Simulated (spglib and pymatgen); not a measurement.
# CaMnSiO4: a form to analyse

The cell below is in an arbitrary setting: basis, origin, orientation and order of atoms are not standard.

```
CaMnSiO4
1.0
   -8.82547    -8.52494     0.95448
   -4.97783   -10.37442    -6.13261
   12.80813     4.08648    -3.77143
Ca Mn O Si
4 4 16 4
Direct
  0.87274   0.17337   0.24166
  0.46238   0.12855   0.28648
  0.01622   0.57471   0.34032
  0.42658   0.61953   0.29550
  0.44448   0.87404   0.29099
  0.94448   0.87404   0.29099
  0.94448   0.87404   0.79099
  0.44448   0.87404   0.79099
  0.78058   0.30698   0.90777
  0.08510   0.00246   0.71229
  0.10838   0.44110   0.67421
  0.59562   0.21456   0.20047
  0.70782   0.44110   0.27365
  0.10488   0.19378   0.72125
  0.29334   0.53352   0.38151
  0.75998   0.05020   0.86483
  0.18114   0.30698   0.30833
  0.78408   0.55430   0.86073
  0.40330   0.74562   0.46913
  0.20464   0.09402   0.32101
  0.80386   0.74562   0.86969
  0.12898   0.69788   0.71715
  0.68432   0.65406   0.26097
  0.48566   0.00246   0.11285
  0.95026   0.20348   0.71155
  0.77958   0.37416   0.04087
  0.10938   0.37392   0.54111
  0.93870   0.54460   0.87043
```

Task: Determine the space group and list the independent atoms.

Result: Orthorhombic, point group mmm, Pearson symbol oP28; the primitive cell holds 28 atoms. Sites, in one of the equivalent choices of origin:

Space group Pnma (No. 62); a = 11.2481 Å, b = 6.5952 Å, c = 4.9955 Å, α = 90.00°, β = 90.00°, γ = 90.00°

```csv
atom,site,symmetry,x,y,z
Ca,4c,.m.,0.2231,0.2500,0.5224
Mn,4a,-1,0.0000,0.0000,0.0000
Si,4c,.m.,0.4147,0.2500,0.0852
O,8d,1,0.3477,0.0497,0.2193
O,4c,.m.,0.0499,0.2500,0.2699
O,4c,.m.,0.0822,0.7500,0.2583
```

Structure: Materials Project mp-1213991, relaxed with DFT. Worked out with spglib and pymatgen to 0.01 Å.
